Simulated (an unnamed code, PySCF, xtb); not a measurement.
Reaction (SMILES): CCCF + 3 [H][H] (H2) -> 3 C (CH4) + F (HF)
Each molecule is optimised on its own at B3LYP-D3(BJ)/def2-TZVP (unnamed code), one conformer each, not searched for the lowest.

Quantity: energy of full hydrogenation (enthalpy at 298 K, with B3LYP-D3(BJ) rigid-rotor harmonic-oscillator terms from PySCF), in kcal/mol. Valence correlation only, unless marked. No spin-orbit coupling. Non-relativistic. Basis-set limits of correlation are two-point, X^-3; Hartree-Fock from the larger set. [CCSD(T)-MP2]/basis is that difference in the basis named.

From measured enthalpies of formation at 298 K: -50.3 kcal/mol (CCCF -68.3, CRC Handbook; [H][H] (H2) 0.0, ATcT 1.112; C (CH4) -17.8, ATcT 1.112; F (HF) -65.2, ATcT 1.112). It holds spin-orbit effects, and any other conformers, which the calculations lack, and core correlation, which the frozen-core levels lack. This is an older compilation, not checked against later work.

| level | program | energy of full hydrogenation (kcal/mol) | error against measurement |
|---|---|---|---|
| GFN1-xTB | xtb | -56.3 | -6.0 |
| GFN2-xTB | xtb | -39.3 | 11.0 |
| HF-D4/def2-TZVPD | PySCF + dftd4 | -47.4 | 2.9 |
| PBE-D3(BJ)/def2-TZVPD | unnamed code + dftd3 | -45.4 | 4.9 |
| revPBE/def2-TZVPD | unnamed code | -48.9 | 1.4 |
| PBE0/STO-3G | unnamed code | -20.8 | 29.5 |
| PBE0/def2-TZVP | unnamed code | -48.2 | 2.1 |
| PBE0/def2-TZVPD | unnamed code | -49.3 | 1.0 |
| TPSSh/def2-TZVPD | PySCF | -44.6 | 5.7 |
| r2SCANh-D4/def2-TZVPD | unnamed code + dftd4 | -46.7 | 3.6 |
| CAM-B3LYP-D4/def2-TZVPD | unnamed code + dftd4 | -47.5 | 2.8 |
| LC-wPBE/def2-TZVPD | unnamed code | -49.1 | 1.2 |
| SCS-MP2/cc-pVDZ | unnamed code | -45.9 | 4.4 |
| CCSD(T)/aug-cc-pVDZ | unnamed code | -48.3 | 2.0 |
| RI-MP2/CBS(aug-cc-pVTZ,aug-cc-pVQZ)+[CCSD(T)-MP2]/aug-cc-pVTZ | unnamed code | -48.3 | 2.0 |
